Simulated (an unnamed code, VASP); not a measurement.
**KF (Carobbiite) in two plane-wave programs**

One calculation is typed for both programs; each brings its own data sets and cutoff. How far apart do they land? The cell is taken from a series of VASP runs on this material, whose earlier steps may have relaxed, scaled or displaced it; both programs get it as it stands.

Main program and level: unnamed code; plane waves, with VASP 6.6.1 beside it; relaxation of cell and atoms at PBEsol.

## (1) Set-up

It takes space group Fm-3m (No. 225, cubic). The conventional cell has a = 5.311 Å, b = 5.311 Å, c = 5.311 Å, α = 90.00°, β = 90.00°, γ = 90.00°. Nearest to K lie 6 F at 2.66 Å. F has 6 K at 2.66 Å nearest. Farther neighbours and most contacts between anions are not listed.

Coordinates:

```
K F
1.0
     0.00000    2.65543    2.65543
     2.65543    0.00000    2.65543
     2.65543    2.65543    0.00000
K F
1 1
Direct
  0.00000 0.00000 0.00000
  0.50000 0.50000 0.50000
```

## (2) VASP: relaxation of cell and atoms, PBEsol

The relaxed volume is the usual yardstick between codes: its relative difference is about their pressure difference at one cell divided by the bulk modulus.

Lines of VASP's logs that name or quote its potential files are left out.

File INCAR:

```
SYSTEM = KF
PREC = Accurate
ENCUT = 520
EDIFF = 1E-07
NELM = 100
ISMEAR = 0
SIGMA = 0.05
LREAL = .FALSE.
ALGO = Normal
GGA = PS
NBANDS = 14
LORBIT = 11
LWAVE = .FALSE.
LCHARG = .FALSE.
KPAR = 12
IBRION = 2
NSW = 50
ISIF = 3
EDIFFG = -0.003
```

File POSCAR:

```
KF
1.0
    0.0000000000      2.6554339078      2.6554339078
    2.6554339078      0.0000000000      2.6554339078
    2.6554339078      2.6554339078      0.0000000000
K F
1 1
Direct
    0.0000000000      0.0000000000      0.0000000000
    0.5000000000      0.5000000000      0.5000000000
```

File KPOINTS:

```
Automatic mesh
0
Gamma
11 11 11
0 0 0
```

PAW data sets: K_sv and F (PBE family, release 64).

On the command line:

```console
$ mpirun -np 12 vasp_std
```

Numbers of over 12 decimals in the logs are rounded to 6 here.

The program printed:

```text
[banner, memory and clock lines left out]
running   12 mpi-ranks, on    1 nodes
 distrk:  each k-point on    1 cores,   12 groups
 distr:  one band on    1 cores,    1 groups

 POSCAR found type information on POSCAR K F
 POSCAR found :  2 types and       2 ions
|                                                                             |
|           W    W    AA    RRRRR   N    N  II  N    N   GGGG   !!!           |
|           W    W   A  A   R    R  NN   N  II  NN   N  G    G  !!!           |
|           W    W  A    A  R    R  N N  N  II  N N  N  G       !!!           |
|           W WW W  AAAAAA  RRRRR   N  N N  II  N  N N  G  GGG   !            |
|           WW  WW  A    A  R   R   N   NN  II  N   NN  G    G                |
|           W    W  A    A  R    R  N    N  II  N    N   GGGG   !!!           |
|                                                                             |
|     For optimal performance we recommend to set                             |
|       NCORE = 2 up to number-of-cores-per-socket                            |
|     NCORE specifies how many cores store one orbital (NPAR=cpu/NCORE).      |
|     This setting can greatly improve the performance of VASP for DFT.       |
|     The default, NCORE=1 might be grossly inefficient on modern             |
|     multi-core architectures or massively parallel machines. Do your        |
|     Unfortunately you need to use the default for GW and RPA                |
|     calculations (for HF NCORE is supported but not extensively tested      |
|     yet).                                                                   |
|                                                                             |

|                                                                             |
|               ----> ADVICE to this user running VASP <----                  |
|                                                                             |
|     You enforced a specific xc type in the INCAR file but a different       |
|     [... a line on the potential file left out ...]
|     I HOPE YOU KNOW WHAT YOU ARE DOING!                                     |
|                                                                             |

 LDA part: xc-table for (Slater+PW92), standard interpolation
 POSCAR, INCAR and KPOINTS ok, starting setup
 FFT: planning ... GRIDC
 FFT: planning ... GRID_SOFT
 FFT: planning ... GRID
 WAVECAR not read
 entering main loop
       N       E                     dE             d eps       ncg     rms          rms(c)
DAV:   1     0.112138925606E+03    0.11214E+03   -0.82624E+03  1568   0.111E+03
DAV:   2    -0.480188239938E+01   -0.11694E+03   -0.10775E+03  2042   0.295E+02
DAV:   3    -0.952140730278E+01   -0.47195E+01   -0.46968E+01  1988   0.542E+01
DAV:   4    -0.964033243968E+01   -0.11893E+00   -0.11889E+00  2112   0.799E+00
DAV:   5    -0.964159093270E+01   -0.12585E-02   -0.12585E-02  2018   0.820E-01    0.592E+00
DAV:   6    -0.855876793502E+01    0.10828E+01   -0.31451E+00  1682   0.151E+01    0.413E+00
DAV:   7    -0.852504683687E+01    0.33721E-01   -0.78840E-02  1994   0.244E+00    0.239E+00
DAV:   8    -0.851815095735E+01    0.68959E-02   -0.52334E-02  1766   0.237E+00    0.216E-01
DAV:   9    -0.851961632243E+01   -0.14654E-02   -0.53642E-03  1972   0.625E-01    0.122E-01
DAV:  10    -0.851992241316E+01   -0.30609E-03   -0.50681E-04  1912   0.195E-01    0.756E-02
DAV:  11    -0.852015157225E+01   -0.22916E-03   -0.22859E-04  1604   0.112E-01    0.164E-02
DAV:  12    -0.852014744945E+01    0.41228E-05   -0.12503E-05  1988   0.323E-02    0.445E-03
DAV:  13    -0.852014883802E+01   -0.13886E-05   -0.29321E-06  1634   0.143E-02    0.438E-03
DAV:  14    -0.852014864281E+01    0.19521E-06   -0.73054E-07  2024   0.819E-03    0.110E-03
DAV:  15    -0.852014866443E+01   -0.21615E-07   -0.27279E-08  1016   0.151E-03
   1 F= -.85201487E+01 E0= -.85201487E+01  d E =-.852015E+01
 curvature:   0.00 expect dE= 0.000E+00 dE for cont linesearch  0.000E+00
 trial: gam= 0.00000 g(F)=  0.000E+00 g(S)=  0.287E-05 ort = 0.000E+00 (trialstep = 0.100E+01)
 search vector abs. value=  0.287E-05
 bond charge predicted
       N       E                     dE             d eps       ncg     rms          rms(c)
DAV:   1    -0.852018258441E+01   -0.33942E-04   -0.59676E-04  1946   0.247E-01    0.431E-02
DAV:   2    -0.852015392962E+01    0.28655E-04   -0.10451E-04  1826   0.930E-02    0.112E-02
DAV:   3    -0.852015057171E+01    0.33579E-05   -0.59225E-06  2626   0.234E-02    0.768E-03
DAV:   4    -0.852015018095E+01    0.39075E-06   -0.16221E-06  2958   0.924E-03    0.625E-03
DAV:   5    -0.852015062530E+01   -0.44435E-06   -0.18151E-07  2460   0.210E-03    0.775E-04
DAV:   6    -0.852015073282E+01   -0.10752E-06   -0.12111E-08   982   0.108E-03    0.145E-04
DAV:   7    -0.852015075872E+01   -0.25901E-07   -0.90619E-09   844   0.539E-04
   2 F= -.85201508E+01 E0= -.85201508E+01  d E =-.209429E-05
 trial-energy change:   -0.000002  1 .order   -0.000002   -0.000003   -0.000001
 step:   1.7993(harm=  1.7993)  dis= 0.00000  next Energy=    -8.520151 (dE=-0.258E-05)
 reached required accuracy - stopping structural energy minimisation
```

From OUTCAR (step 2):

```text
ion  position               nearest neighbor table
   1  0.000  0.000  0.000-   2 2.66   2 2.66   2 2.66   2 2.66   2 2.66   2 2.66
   2  0.500  0.500  0.500-   1 2.66   1 2.66   1 2.66   1 2.66   1 2.66   1 2.66

  LATTYP: Found a face centered cubic cell.
 ALAT       =     5.3108678156

 Subroutine GETGRP returns: Found 48 space group operations
 (whereof 48 operations were pure point group operations)

The static configuration has the point symmetry O_h .

 Found     56 irreducible k-points:

   k-points           NKPTS =     56   k-points in BZ     NKDIM =     56   number of bands    NBANDS=     14

   dimension x,y,z NGX =    28 NGY =   28 NGZ =   28
   dimension x,y,z NGXF=    56 NGYF=   56 NGZF=   56

   ENCUT  =  520.0 eV  38.22 Ry    6.18 a.u.   6.98  6.98  6.98*2*pi/ulx,y,z

   NELECT =      16.0000    total number of electrons

 k-points in reciprocal lattice and weights: Automatic mesh
   0.00000000  0.00000000  0.00000000       0.001
   0.09090909  0.00000000  0.00000000       0.006
   0.18181818  0.00000000  0.00000000       0.006
   0.27272727  0.00000000  0.00000000       0.006
   0.36363636  0.00000000  0.00000000       0.006
   0.45454545  0.00000000  0.00000000       0.006
   0.09090909  0.09090909  0.00000000       0.005
   0.18181818  0.09090909  0.00000000       0.018
   0.27272727  0.09090909  0.00000000       0.018
[...]
-0.36363636  0.45454545  0.18181818       0.018
  -0.27272727  0.45454545  0.18181818       0.018

 average (electrostatic) potential at core
       1 -35.8271       2 -77.8104

 E-fermi :  -2.6213

 k-point     1 :       0.0000    0.0000    0.0000
  band No.  band energies     occupation
    ...
      4     -12.0674      2.00000
      5     -12.0674      2.00000
      6      -2.8583      2.00000
      7      -2.8583      2.00000
      8      -2.8583      2.00000
      9       3.2665      0.00000
     10       7.8264      0.00000
     11       7.8264      0.00000
     12       7.8264      0.00000
     13       9.5274      0.00000
    ...

 k-point     2 :       0.0909    0.0000    0.0000
  band No.  band energies     occupation
    ...
      4     -12.0706      2.00000
      5     -12.0706      2.00000
      6      -2.9405      2.00000
      7      -2.8890      2.00000
      8      -2.8890      2.00000
      9       3.5068      0.00000
     10       7.6731      0.00000
     11       7.9433      0.00000
     12       7.9433      0.00000
     13       9.6081      0.00000
    ...

 k-point     3 :       0.1818    0.0000    0.0000
  band No.  band energies     occupation
    ...
      4     -12.0788      2.00000
      5     -12.0788      2.00000
      6      -3.1428      2.00000
      7      -2.9703      2.00000
      8      -2.9703      2.00000
      9       4.1580      0.00000
     10       7.3735      0.00000
     11       8.2645      0.00000
     12       8.2645      0.00000
     13       9.8514      0.00000
    ...

  Total       -0.0027966     -0.0027966     -0.0027966     -0.0000000     -0.0000000      0.0000000
  in kB       -0.1197038     -0.1197038     -0.1197038     -0.0000000     -0.0000000      0.0000000
  external PRESSURE =      -0.1197038 kB  Pullay stress =       0.0000000 kB

  energy-cutoff  :      520.00
  volume of cell :       37.43
      direct lattice vectors                 reciprocal lattice vectors
    -0.000000000  2.655030672  2.655030672    -0.188321742  0.188321742  0.188321742
     2.655030672  0.000000000  2.655030672     0.188321742 -0.188321742  0.188321742
     2.655030672  2.655030672  0.000000000     0.188321742  0.188321742 -0.188321742

 POSITION                                       TOTAL-FORCE (eV/Angst)
 -----------------------------------------------------------------------------------
      0.00000      0.00000      0.00000         0.000000      0.000000      0.000000
      2.65503      2.65503      2.65503        -0.000000     -0.000000     -0.000000
 -----------------------------------------------------------------------------------
    total drift:                                0.000000      0.000000      0.000000

  FREE ENERGIE OF THE ION-ELECTRON SYSTEM (eV)
  ---------------------------------------------------
  free  energy   TOTEN  =        -8.5201507587 eV

  energy  without entropy=       -8.5201507587  energy(sigma->0) =       -8.52015076

 reached required accuracy - stopping structural energy minimisation

 total charge
# of ion       s       p       d       tot
------------------------------------------
    1        1.958   5.579   0.035   7.571
    2        1.728   4.342   0.000   6.070
--------------------------------------------------
tot          3.686   9.921   0.035  13.641

[... 3 further parts left out ...]
```

The run keeps the 48 symmetry operations of its start, so it cannot find a distortion of lower symmetry.

## (3) the unnamed code: relaxation of cell and atoms, PBEsol

The unnamed code runs on its default PAW (the set named soft_2) files.

The same cell, functional, mesh and smearing now go to the unnamed code, which takes its cutoff from its data sets.

File input.yaml:

```yaml
crystal:
  lattice:
    - [0.0, 2.6554339078, 2.6554339078]
    - [2.6554339078, 0.0, 2.6554339078]
    - [2.6554339078, 2.6554339078, 0.0]
  atoms:
    - { symbol: K, position: [0.0, 0.0, 0.0] }
    - { symbol: F, position: [0.5, 0.5, 0.5] }
hamiltonian:
  xc: pbesol
  pseudopotentials: { kind: paw }
kpoints:
  mp_grid: { grid: [11, 11, 11] }
scf:
  occupations: { method: gaussian, width: 0.05 }
relax:
  f_tol: 0.01
  max_steps: 60
  cell: { stress_tol: 0.05 }
output:
  forces: true
  stress: true
```

On the command line:

```console
$ dft run input.yaml --threads 4 --pin off --max-ram 9216MiB --backend cpu --events-out ev --progress --plain --runs-dir out
```

The program printed:

```text
Engine: dft, aarch64-unknown-linux-gnu
Pseudopotentials: kind: paw
Pseudopotential: K, paw, valence charge 9, recommended cutoff 420 eV (normal), K.paw
Pseudopotential: F, paw, valence charge 7, recommended cutoff 420 eV (normal), F.paw
Functional definition: PBEsol
  exchange = pbesol_x
  correlation = pbesol_c
Crystal: 2 atoms, lattice volume = 37.449 Å³
Basis set: ecut = 420 eV, 725 PW (Γ), exchange–correlation on 54×54×54 points (8 copies of the dense FFT grid, shifted against one another)
Bands: 12, of which v1, the nominal top of the filled ones, is band 8 counted from 1 (7 counted from 0)
Symmetry: 48 space group operations
Space group: Fm-3m (ITA 225), of the structure as read, at distance tolerance 3.3e-5 Å
k-points: 56 of 1331
Non-local potential: K, projectors of the file, l = 0: 3, l = 1: 2, l = 2: 2
Non-local potential: F, projectors of the file, l = 0: 2, l = 1: 2, l = 2: 1
PAW form: soft (Blöchl's): semilocal exchange-correlation on the pseudo side does not see the compensation charge
PAW frozen core: K, regenerated for the run's functional, and the local potential with it (the file was generated under x = pbe(κ = 0.804, μ = 0.219515), c = pbe(β = 0.066725))
PAW frozen core: F, regenerated for the run's functional, and the local potential with it (the file was generated under x = pbe(κ = 0.804, μ = 0.219515), c = pbe(β = 0.066725))
PAW one-centre angular grid: K, 110 points (default); XC on 64 Gauss nodes
PAW one-centre angular grid: F, 110 points (default); XC on 64 Gauss nodes
Initial density: superposition of atomic densities (neutral atoms: chi_scale 0, normalization atom), corrected by the library's trained network
Initial wavefunctions: pseudopotential atomic-orbital guess
Functional: x = pbesol(κ = 0.804, μ = 0.123457), c = pbesol(β = 0.046)
SCF iter   1: F=—  HF=-2319.113615 eV  |F-HF|=—  |Δ(HF+E_count)|=         —  Δρ=9.89e-3  dr2=2.40e-2  ethr=1.77e-3  ⟨swp⟩=5.9  Hψ=4317  notcnv=0
preconditioner: auto → none  [insulator: Δε(μ)=5.976 eV  Ē_g=17.453 eV  σ=0.050 eV  W_gap=1.00  n_scr=14 (ndim 8)  ℏωp=22.7 eV  f_vac=0.119  D(μ)=0.00/eV (n_scr^D=0)  ε∞_Penn≈2.7]
SCF iter   2: F=—  HF=-2319.107335 eV  |F-HF|=—  |Δ(HF+E_count)|=   6.28e-3  Δρ=5.24e-3  dr2=6.11e-3  ethr=1.50e-4  ⟨swp⟩=2.0  Hψ=1731  notcnv=0
SCF iter   3: F=—  HF=-2319.105625 eV  |F-HF|=—  |Δ(HF+E_count)|=   1.71e-3  Δρ=8.01e-4  dr2=1.49e-4  ethr=3.82e-5  ⟨swp⟩=2.0  Hψ=1220  notcnv=0
SCF iter   4: F=—  HF=-2319.105633 eV  |F-HF|=—  |Δ(HF+E_count)|=   7.68e-6  Δρ=2.47e-4  dr2=6.82e-6  ethr=9.33e-7  ⟨swp⟩=3.0  Hψ=1078  notcnv=0
SCF iter   5: F=—  HF=-2319.105638 eV  |F-HF|=—  |Δ(HF+E_count)|=   5.25e-6  Δρ=4.98e-5  dr2=6.96e-7  ethr=4.26e-8  ⟨swp⟩=2.0  Hψ=1064  notcnv=0
SCF iter   6: F=-2319.105638 eV  HF=-2319.105638 eV  |F-HF|=1.04e-8  |Δ(HF+E_count)|=   1.55e-7  Δρ=5.17e-6  dr2=8.35e-9  ethr=6.25e-10  ⟨swp⟩=4.0  Hψ=1960  notcnv=0
SCF 1 converged in 6 iterations: F = -2319.105638 eV  dr2 = 8.35e-9
  greatest PAW one-centre occupation: 0.987 electrons in one spin orbital (limit 2), on the K atom at site 0 (counted from 0), in its partial waves of l = 0
relax step   1: F+E_penalty+E_count = -2319.10563794 eV  Δ(F+E_penalty+E_count) = +0.000e0 eV  max|allowed force component| = 1.443e-29 eV/Å  Δτ_max = 0.0000 Å  P = -0.084 GPa  Ω = 37.449 Å³  (6 SCF iters, dr2 threshold 1.00e-7 eV, accepted)
[...]
relax step   2: F+E_penalty+E_count = -2319.10585252 eV  Δ(F+E_penalty+E_count) = -2.146e-4 eV  max|allowed force component| = 7.893e-30 eV/Å  Δτ_max = 0.0000 Å  P = +0.005 GPa  Ω = 37.360 Å³  energy of the carried Pulay correction = +1.926e-4 eV  (4 SCF iters, dr2 threshold 1.75e-8 eV, accepted)
[...]
relax step   3: F+E_penalty+E_count = -2319.10566705 eV  Δ(F+E_penalty+E_count) = +1.855e-4 eV  max|allowed force component| = 1.095e-29 eV/Å  Δτ_max = 0.0000 Å  P = -0.006 GPa  Ω = 37.360 Å³  stress off target by 5.59e-3 GPa  SCF on the basis re-selected at this cell (its energy is not comparable with the rows above)  (5 SCF iters)
basis re-selected at this cell: Δ(F+E_penalty+E_count) = +1.855e-4 eV, ΔP = -0.010 GPa vs the last step (what re-selecting the basis moved, of the pressure what is left beyond the Pulay correction that the steps carried, after the strain that the cell walked since its last selection, with what the two solves' SCF thresholds leave and, on support functions, any second-order correction that the steps lacked; it is no m [...]
SCF converged after 5 iterations
Free energy (F): -2319.105667 eV
Harris-Foulkes:  -2319.105667 eV  (|F-HF|=4.09e-12)
Internal energy: -2319.105667 eV  (E = F + TS)
E sigma→0 (E₀):  -2319.105667 eV
Fermi energy:    4.577654 eV
--- Per-component energies (eV) ---
  E_band       = -122.929226
  E_kinetic    = 461.299714
  E_local      = -1098.682526  (includes V_loc(G=0)·N_el)
  E_nonlocal   = 87.235187
  E_hartree    = 394.387497
  E_xc         = -213.274649
  E_vxc        = -266.600348  (∫ρ·V_xc dr)
  E_paw        = -955.263490  (= ΣΔE_a)
  E_vpaw       = -94.958203  (= ΣTr[D̂ρ^β])
  E_aug_tail   = 0.002027  (compensation charges beyond the density's cutoff)
  E_ewald      = -994.959754
  E_core_change = 0.150328  (= ΣΔE_core)
  E_smearing   = -0.000000  (= −TS)
  E_closure    = 0.000000  (closes the sum)
  Σ components = -2319.105667   (vs F -2319.105667, Δ=0.00e0)
--- Forces (eV/Å), atoms counted from 1 ---
  atom   1  K     -0.00000000    -0.00000000     0.00000000
  atom   2  F      0.00000000     0.00000000    -0.00000000
  max |Σ_I F_I| component: 2.02e-29 eV/Å
--- Stress (GPa, compression-positive) ---
       -0.005587      -0.000000      -0.000000
       -0.000000      -0.005587      -0.000000
       -0.000000      -0.000000      -0.005587
  P = ⅓ Tr σ = -0.0056 GPa (-0.056 kbar)
--- Relaxed structure (2 steps of the walk, 2 accepted, 1 SCFs on fresh bases) ---
  F+E_penalty+E_count = -2319.10566705 eV   max|allowed force component| = 1.095e-29 eV/Å   (the final SCF, on the basis selected at the relaxed cell)
  cell:  # Å, volume = 37.3596 Å³
    - [0, 2.653327, 2.653327]
    - [2.653327, 0, 2.653327]
    - [2.653327, 2.653327, 0]
  atoms:
    - { symbol: K, position: [0, 0, 0] }
    - { symbol: F, position: [0.5, 0.5, 0.5] }
```

Wall time 1.3 s (4 threads of Arm Neoverse V1, shared host); peak memory 0.34 GiB.

## (4) Differences

Known differences besides the potentials themselves: both relaxations stop at a tolerance, which leaves soft axes loose, and VASP keeps its plane-wave basis; the cutoff is 420 eV in the unnamed code and 520 eV in VASP; the unnamed code makes its cores anew for this functional, VASP keeps those of its PBE data sets; VASP leaves aspherical gradient terms in its spheres out (LASPH is not set), the unnamed code keeps them; the unnamed code adds a Pulay correction to the stress that steers its cell, VASP none. Total energies have different zeros and are not compared.

The two programs side by side:

```
                                         quantity  unnamed  VASP  difference
                                      volume (Å³)   37.36  37.43     -0.19 %
edge a after relaxation, in the typed setting (Å)   3.752  3.755     -0.06 %
```

The walks stopped with -0.01 GPa left in the unnamed code and -0.01 GPa in VASP; each walk ends within a tolerance, so the volume difference is uncertain by about these residues over the bulk modulus, most in soft cells.

## (5) What came out

* difference in volume (relaxation of cell and atoms, PBEsol): -0.19 %

In words: The difference in volume is -0.19 % (relaxation of cell and atoms, PBEsol), within the 1.2 % picked in this series as the mark of a large difference, as far as the stopping tolerances let one tell. How closely two codes agree says nothing of how well the functional describes the real material.

[Lines on the potential files, build, host, timing and source positions are cut from VASP's logs without a mark.]

[Logs are printed without paths, hosts, clocks, repeated set-up lines and the standing remarks that a program may print on its own settings, such as how far it seeks lower states.]

[Hosts, paths, dates, database ids (printed as entryN), source tags and the programs' standing remarks are cut or masked in the printed files.]
